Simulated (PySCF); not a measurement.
BrGeH3Zn, SMILES [GeH3][Zn][Br]. Heavy atoms are numbered as in [Zn:1]([Br:2])[GeH3:3]. Hydrogens are named by the atom that carries them.

Geometry: PBE-D3(BJ)/def2-SVP.

All values below come from PySCF with B3LYP/def2-TZVPD.

Mulliken values depend strongly on the basis, most of all with diffuse functions as here. Atomic charges (e), one atom of each kind:

| atom | Mulliken | meta-Löwdin | IAO |
|---|---|---|---|
| Zn1 | -0.05 | 1.00 | 1.11 |
| Br2 | -0.18 | -0.66 | -0.71 |
| Ge3 (GeH3) | 0.33 | -0.22 | -0.20 |
| H on Ge3 | -0.03 | -0.04 | -0.07 |
